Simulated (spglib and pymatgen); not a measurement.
Film: HoGe2Ir, Immm (No. 71), a = 4.2478 Å, b = 8.8184 Å, c = 16.0277 Å, α = β = γ = 90.00°.

Substrate: Cu, Fm-3m (No. 225), a = b = c = 3.5774 Å, α = β = γ = 90.00°; face (001).

Q: How well do low-index faces of HoGe2Ir match Cu (001)? Give a small common cell within about 3 % in length and 1 % in angle.

A: One answer among several that fit: lattice matching after Zur and McGill, cells up to 250 Å², about 3 % in length and 1 % in angle, strain as put on the film; geometry alone, chemistry at the interface ignored.

```tsv
film face	film meshes	substrate meshes	area (Å²)	side 1 (Å)	side 2 (Å)	angle (°)	strain 1 (%)	strain 2 (%)
(100)	none	–	–	–	–	–	–	–
(010)	3	31	198.4	12.65	16.20	75.5	-0.7	-2.3
(001)	6	35	224.0	12.65	17.71	90.0	-0.7	+0.4
(110)	none	–	–	–	–	–	–	–
```

Cu: Coordinates from mp-30 of the Materials Project (computed, not measured).

Coordinates from mp-17794 of the Materials Project (computed, not measured). By spglib and pymatgen, symprec 0.01 Å.
